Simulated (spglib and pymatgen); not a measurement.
Space group F-43m (No. 216); a = b = c = 7.6655 Å, α = β = γ = 90.00°

```
atom  site  symmetry       x       y       z
----  ----  --------  ------  ------  ------
La      4a      -43m  0.0000  0.0000  0.0000
Ce      4d      -43m  0.7500  0.7500  0.7500
Os     16e       .3m  0.3752  0.3752  0.3752
```

In the conventional cell, repeated periodically, the Os atom at (0.3752, 0.3752, 0.3752) of the first cell is removed; no atom relaxes.

Question: What space group results, and how do the sites split?

Answer: Trigonal, point group 3m (order 6, from 24), Pearson symbol hR23. Sites in one of the equivalent settings:

Space group R3m, hexagonal axes (No. 160); a = 10.841 Å, b = 10.841 Å, c = 13.277 Å, α = 90.00°, β = 90.00°, γ = 120.00°

| atom | site | symmetry | x | y | z |
|---|---|---|---|---|---|
| La | 3a | 3m | 0.0000 | 0.0000 | 0.0000 |
| Ce | 9b | .m | 0.5000 | 0.5000 | 0.7500 |
| Os | 9b | .m | 0.1669 | 0.0834 | 0.2083 |
| Os | 9b | .m | 0.5000 | 0.5000 | 0.3752 |
| Os | 18c | 1 | 0.4166 | 0.0834 | 0.2083 |
| La | 9b | .m | 0.0000 | 0.5000 | 0.0000 |
| Os | 9b | .m | 0.0832 | 0.1664 | 0.5416 |
| Ce | 3a | 3m | 0.0000 | 0.0000 | 0.7500 |

The structure is the DFT-relaxed one (GGA, GGA+U or r2SCAN) of Materials Project entry mp-1222924. By spglib and pymatgen, symprec 0.01 Å.
